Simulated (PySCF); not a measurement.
Gas-phase reaction: 2 BH2Cl + 3 B ⇌ 4 BH + BCl2

Computed with PySCF and rigid-rotor harmonic-oscillator thermochemistry at 1 bar. † marks an energy on the PBE0/def2-TZVP geometry and frequencies; other levels use their own. CCSD(T) freezes the core. 6-31G* has spherical d functions here. Open shells (unrestricted): B (multiplicity 2, electronic degeneracy 6), BCl2 (multiplicity 2); the rest are closed-shell singlets. Spin-orbit splitting is ignored; it lowers the true energy and changes the entropy of B. B3LYP is the form with VWN-RPA correlation. BH2Cl: computed as isolated molecules; such fragments, hydroxides, amides, oligomers or adducts are transient or little studied in the gas. CCSD(T) isn't extrapolated to the basis-set limit; its ΔH°(298 K) is 195.9 kJ in def2-SVP and 192.7 kJ in def2-TZVPP. The harmonic model lacks anharmonicity and excited electronic states, which grow with temperature; levels with a mode under 35 cm⁻¹ are left out.

| level | ΔE electronic, kJ | ΔH°(298 K), kJ | ΔS°(298 K), J/K | ΔG°(1400 K), kJ |
|---|---|---|---|---|
| B3LYP/def2-TZVP† | 255 | 219 | 28 | 175 |
| CCSD(T)/def2-SVP† | 232 | 196 | 28 | 152 |
| CCSD(T)/def2-TZVPP† | 229 | 193 | 28 | 149 |
| HF/6-31G* | 339 | 301 | 28 | 256 |
| HF/def2-TZVP† | 319 | 282 | 28 | 239 |
| PBE0/def2-QZVP† | 273 | 237 | 28 | 194 |
| PBE0/def2-TZVP | 273 | 237 | 28 | 193 |
| r2SCAN/def2-TZVP† | 297 | 261 | 28 | 218 |
| LDA/def2-TZVP† | 259 | 223 | 28 | 179 |
| ωB97M-V/def2-TZVP† | 232 | 196 | 28 | 152 |
| ωB97X-V/def2-TZVP† | 263 | 227 | 28 | 183 |
ΔH° is lowest at CCSD(T)/def2-TZVPP† and highest at HF/6-31G*. No reference value is set beside these.
